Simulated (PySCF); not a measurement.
Gas-phase reaction: 3 CHCl2 + 2 C3H6 (propylene) = 6 CHCl + 3 CH3

Computed with PySCF and rigid-rotor harmonic-oscillator thermochemistry at 1 bar. † marks an energy on the PBE0/def2-TZVP geometry and frequencies; other levels use their own. 6-31G* has spherical d functions here. Open shells (unrestricted): CHCl2 (multiplicity 2), CH3 (multiplicity 2); the rest are closed-shell singlets. B3LYP is the form with VWN-RPA correlation. CHCl2: computed as isolated molecules; such fragments, hydroxides, amides, oligomers or adducts are transient or little studied in the gas.

PBE/def2-TZVP† gives ΔH°(298 K) = 2116 kJ.

Problem. What do B3LYP/6-31G*, LDA/def2-TZVP†, BLYP/def2-TZVP† give?

Solution. B3LYP/6-31G*: 2108 kJ; LDA/def2-TZVP†: 2423 kJ; BLYP/def2-TZVP†: 1950 kJ. For scale, ΔH°(298 K) is 2116 kJ at this level, 2053 kJ at ωB97M-V/def2-TZVP†, and runs from 1806 to 2423 kJ over the 20 levels computed.
